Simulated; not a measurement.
A thermal frame of composition Si15Sb, cell Si60Sb4, brought to this temperature after a much hotter stage [in the run: it was liquid; mean temperature 2090 K (target 2090 K); density 2.66 g/cm³, volume +6 % from the start cell's], from MD with PBE at 2090 K. Calculation: PBE (plane waves, norm-conserving potentials).

```json
{
 "plane_wave_cutoff": "370 eV",
 "k-points": "3x3x3 mesh centred on Gamma",
 "Fermi-Dirac width": "0.180 eV",
 "spin": "not polarised; no spin-orbit coupling"
}
```



```
CELL_PARAMETERS angstrom
     11.06255     0.00000     0.00000
      0.00000    11.06255     0.00000
      0.00000     0.00000    11.06255
ATOMIC_POSITIONS crystal
  Si 0.05130 0.51780 0.46105
  Si 0.25254 0.53954 0.54878
  Si 0.85315 0.61428 0.98403
  Si 0.80622 0.17757 0.73881
  Si 0.86137 0.84197 0.54777
  Si 0.98317 0.42878 0.25842
  Si 0.38713 0.41378 0.12326
  Si 0.65219 0.56876 0.91836
  Si 0.35514 0.64596 0.08599
  Si 0.13228 0.80463 0.75197
  Si 0.71898 0.71876 0.13532
  Si 0.26715 0.00562 0.22533
  Si 0.04431 0.67552 0.04507
  Si 0.08594 0.52165 0.88999
  Si 0.36135 0.76238 0.44844
  Si 0.02006 0.30551 0.50039
  Si 0.16948 0.21595 0.39123
  Si 0.53682 0.18797 0.25175
  Si 0.61213 0.42020 0.10013
  Si 0.31508 0.85116 0.67429
  Si 0.57230 0.70822 0.47108
  Si 0.56053 0.90574 0.59459
  Si 0.68818 0.03316 0.18510
  Si 0.49786 0.11360 0.81585
  Si 0.94116 0.79412 0.86742
  Si 0.89710 0.64545 0.43261
  Si 0.92214 0.62708 0.75652
  Si 0.53529 0.36630 0.84829
  Si 0.56190 0.50600 0.30903
  Si 0.74768 0.37719 0.77798
  Si 0.73657 0.55993 0.66458
  Si 0.65276 0.88244 0.35047
  Si 0.78074 0.56046 0.25389
  Si 0.28505 0.33506 0.87749
  Si 0.46420 0.73293 0.26005
  Si 0.39799 0.51582 0.93126
  Si 0.49982 0.47396 0.53670
  Si 0.76758 0.02634 0.48282
  Si 0.58614 0.19942 0.48085
  Si 0.83380 0.26201 0.15861
  Si 0.12083 0.22445 0.18338
  Si 0.30979 0.23952 0.06817
  Si 0.48446 0.90216 0.79960
  Si 0.16563 0.60792 0.72068
  Si 0.65472 0.89515 0.98945
  Si 0.91365 0.37358 0.91177
  Si 0.33052 0.32322 0.57500
  Si 0.23651 0.98383 0.43254
  Si 0.83639 0.12966 0.94171
  Si 0.29027 0.05407 0.93369
  Si 0.39784 0.04740 0.61582
  Si 0.05029 0.65674 0.24652
  Si 0.40138 0.37462 0.35673
  Si 0.10728 0.31364 0.69385
  Si 0.29058 0.16879 0.75966
  Si 0.83661 0.22776 0.53351
  Si 0.52470 0.62824 0.69239
  Si 0.24898 0.76728 0.26809
  Si 0.42634 0.87578 0.05357
  Si 0.17993 0.84238 0.08563
  Sb 0.05347 0.98390 0.58880
  Sb 0.76145 0.93908 0.76920
  Sb 0.03312 0.04388 0.01904
  Sb 0.90143 0.98139 0.25330
```

Q: Give the forces on all atoms (eV/Å), the static pressure (no kinetic part).

A: 
```json
[
 {"atom": "Si1", "Fx Fy Fz": "0.916 -1.036 0.162"},
 {"atom": "Si2", "Fx Fy Fz": "0.569 -0.137 -1.045"},
 {"atom": "Si3", "Fx Fy Fz": "-0.341 -0.335 0.070"},
 {"atom": "Si4", "Fx Fy Fz": "0.078 0.122 -0.273"},
 {"atom": "Si5", "Fx Fy Fz": "0.271 -0.431 -0.102"},
 {"atom": "Si6", "Fx Fy Fz": "-0.204 -0.018 -0.351"},
 {"atom": "Si7", "Fx Fy Fz": "1.093 1.343 1.227"},
 {"atom": "Si8", "Fx Fy Fz": "-0.642 -0.230 0.036"},
 {"atom": "Si9", "Fx Fy Fz": "-0.515 1.150 0.636"},
 {"atom": "Si10", "Fx Fy Fz": "-1.064 1.104 0.353"},
 {"atom": "Si11", "Fx Fy Fz": "-0.606 1.065 -0.752"},
 {"atom": "Si12", "Fx Fy Fz": "0.308 0.148 -0.886"},
 {"atom": "Si13", "Fx Fy Fz": "0.476 0.055 -1.341"},
 {"atom": "Si14", "Fx Fy Fz": "-0.261 -1.104 0.572"},
 {"atom": "Si15", "Fx Fy Fz": "-1.185 -0.022 1.935"},
 {"atom": "Si16", "Fx Fy Fz": "0.376 0.935 -0.241"},
 {"atom": "Si17", "Fx Fy Fz": "1.233 -0.833 -0.049"},
 {"atom": "Si18", "Fx Fy Fz": "0.038 0.406 0.464"},
 {"atom": "Si19", "Fx Fy Fz": "0.128 -0.454 -0.217"},
 {"atom": "Si20", "Fx Fy Fz": "0.988 0.037 -0.523"},
 {"atom": "Si21", "Fx Fy Fz": "0.167 -0.098 0.301"},
 {"atom": "Si22", "Fx Fy Fz": "0.697 -0.173 -0.688"},
 {"atom": "Si23", "Fx Fy Fz": "-0.925 -0.036 -0.751"},
 {"atom": "Si24", "Fx Fy Fz": "0.311 0.907 0.333"},
 {"atom": "Si25", "Fx Fy Fz": "0.508 1.463 1.044"},
 {"atom": "Si26", "Fx Fy Fz": "-1.301 1.094 -0.527"},
 {"atom": "Si27", "Fx Fy Fz": "-0.003 -1.109 -0.819"},
 {"atom": "Si28", "Fx Fy Fz": "0.382 -0.667 0.161"},
 {"atom": "Si29", "Fx Fy Fz": "0.690 1.215 -0.082"},
 {"atom": "Si30", "Fx Fy Fz": "-0.814 0.753 -0.115"},
 {"atom": "Si31", "Fx Fy Fz": "0.085 -0.132 -0.233"},
 {"atom": "Si32", "Fx Fy Fz": "-0.047 -0.182 -0.568"},
 {"atom": "Si33", "Fx Fy Fz": "0.558 -0.907 1.133"},
 {"atom": "Si34", "Fx Fy Fz": "-0.442 1.651 0.389"},
 {"atom": "Si35", "Fx Fy Fz": "1.647 -0.466 -1.066"},
 {"atom": "Si36", "Fx Fy Fz": "0.432 0.218 -1.556"},
 {"atom": "Si37", "Fx Fy Fz": "0.053 -0.341 0.200"},
 {"atom": "Si38", "Fx Fy Fz": "-0.666 -0.067 -0.322"},
 {"atom": "Si39", "Fx Fy Fz": "0.283 -0.063 -0.262"},
 {"atom": "Si40", "Fx Fy Fz": "-0.318 0.079 -0.673"},
 {"atom": "Si41", "Fx Fy Fz": "0.123 0.083 -0.423"},
 {"atom": "Si42", "Fx Fy Fz": "-1.213 -2.231 -0.024"},
 {"atom": "Si43", "Fx Fy Fz": "-0.137 -0.703 1.099"},
 {"atom": "Si44", "Fx Fy Fz": "-0.378 -0.489 -0.142"},
 {"atom": "Si45", "Fx Fy Fz": "-0.612 0.025 1.094"},
 {"atom": "Si46", "Fx Fy Fz": "0.331 0.219 0.491"},
 {"atom": "Si47", "Fx Fy Fz": "-0.292 0.191 -0.395"},
 {"atom": "Si48", "Fx Fy Fz": "0.503 0.439 0.613"},
 {"atom": "Si49", "Fx Fy Fz": "-0.657 0.965 0.787"},
 {"atom": "Si50", "Fx Fy Fz": "0.709 -0.499 1.017"},
 {"atom": "Si51", "Fx Fy Fz": "-0.051 0.402 -0.999"},
 {"atom": "Si52", "Fx Fy Fz": "-0.002 -0.395 1.954"},
 {"atom": "Si53", "Fx Fy Fz": "-0.356 -0.958 -0.370"},
 {"atom": "Si54", "Fx Fy Fz": "0.727 0.035 0.913"},
 {"atom": "Si55", "Fx Fy Fz": "-0.763 -0.169 -1.708"},
 {"atom": "Si56", "Fx Fy Fz": "-1.855 -0.724 -0.041"},
 {"atom": "Si57", "Fx Fy Fz": "0.154 0.167 0.325"},
 {"atom": "Si58", "Fx Fy Fz": "-0.862 -0.625 0.680"},
 {"atom": "Si59", "Fx Fy Fz": "-0.399 0.132 -0.158"},
 {"atom": "Si60", "Fx Fy Fz": "0.538 0.542 -1.039"},
 {"atom": "Sb61", "Fx Fy Fz": "-0.039 -0.440 0.277"},
 {"atom": "Sb62", "Fx Fy Fz": "0.252 -0.517 -0.295"},
 {"atom": "Sb63", "Fx Fy Fz": "0.839 -0.265 0.459"},
 {"atom": "Sb64", "Fx Fy Fz": "0.483 -0.086 0.312"}
]
```
- static pressure (no kinetic part) = -2.23 GPa
